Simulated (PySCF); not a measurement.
Be(GeH3)2 (BeGe₂H₆), SMILES [GeH3][Be][GeH3]. Atoms are numbered in the order given.

```xyz
9

Be     0.0000     0.0000     0.0000
Ge     0.0000     0.0000    -2.2090
H      1.4334    -0.0373    -2.8166
H     -0.7490    -1.2227    -2.8166
H     -0.6844     1.2600    -2.8166
Ge     0.0000     0.0000     2.2090
H      1.4334     0.0373     2.8166
H     -0.7490     1.2227     2.8166
H     -0.6844    -1.2600     2.8166
```

The structure is a stationary point at PBE-D3(BJ)/def2-SVP. The structure was generated by enumeration; whether it is a known compound was not checked.

These are IEF-PCM-PBE0/def2-SVP run with PySCF values and carry that method's errors.

The values are the electrostatic part of the solvation free energy, E(continuum) − E(gas) at the gas-phase geometry, in a cavity of scaled van der Waals radii (PySCF's table); cavitation and dispersion terms are not included. A continuum can't describe solvent molecules that bind to the metal. In vacuum the orbital gap is 5.71 eV. The dipole moment in vacuum is 0.00 D.

Computed values in water (ε = 78.36), N,N-dimethylformamide (ε = 37.22), tetrahydrofuran (ε = 7.43):
```json
[
 {"solvent": "water", "ε": "78.36", "ΔG(elec) (kcal/mol)": "-4.2", "dipole (D)": "0.00", "gap (eV)": "6.02"},
 {"solvent": "N,N-dimethylformamide", "ε": "37.22", "ΔG(elec) (kcal/mol)": "-4.1", "dipole (D)": "0.00", "gap (eV)": "6.01"},
 {"solvent": "tetrahydrofuran", "ε": "7.43", "ΔG(elec) (kcal/mol)": "-3.2", "dipole (D)": "0.00", "gap (eV)": "5.94"}
]
```
